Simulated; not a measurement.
Several starts with the same atoms were relaxed. C2H2. Multiplicity 1 throughout.

The numbers are results of PBE/def2-TZVP, restricted, not measurements.

|  | start | first stationary point | final structure | point group | ΔE (kcal/mol) |
|---|---|---|---|---|---|
| A | two intended bridges, folded | first-order saddle (C2v; mode on H; against the end: C–H 1.29 against 1.10 Å; sorted bond angles differing by up to 61°) | planar, 3 bonds (1 C with 1 neighbour, 1 C with 3 neighbours) | C2v | 45.1 |
| B | two intended bridges, planar ring | saddle of order 2 (D2h; mode on H) | planar, 3 bonds (1 C with 1 neighbour, 1 C with 3 neighbours) | C2v | 45.1 |
| C | linear | minimum | network as at the start; a linear chain H–C–C–H C#C | D∞h | 0.0 |
| D | cis-bent | minimum | network as at the start; a linear chain H–C–C–H C#C | D∞h | 0.0 |
| E | twisted | minimum | network as at the start; a linear chain H–C–C–H C#C | D∞h | 0.0 |
| F | both ligands on one centre, atom C1 | minimum | network as at the start; planar, 3 bonds (1 C with 1 neighbour, 1 C with 3 neighbours) | C2v | 45.1 |
| G | trans-bent | minimum | network as at the start; a linear chain H–C–C–H C#C | D∞h | 0.0 |

A symmetric start tends to keep its symmetry and may stop on a saddle point; such points were followed down their imaginary modes. ΔE is the electronic energy of the final structure above the lowest one found. Bonds are judged by distance (1.2 times the sum of covalent radii, 1.32 for bridging hydrogen, 1.5 where pieces are held stiffly; atoms across a flat four-ring of two O, N, S or halogen bridges, and doubly bridged s-block atoms, are not joined). A few starts can't show that the lowest structure is among them.
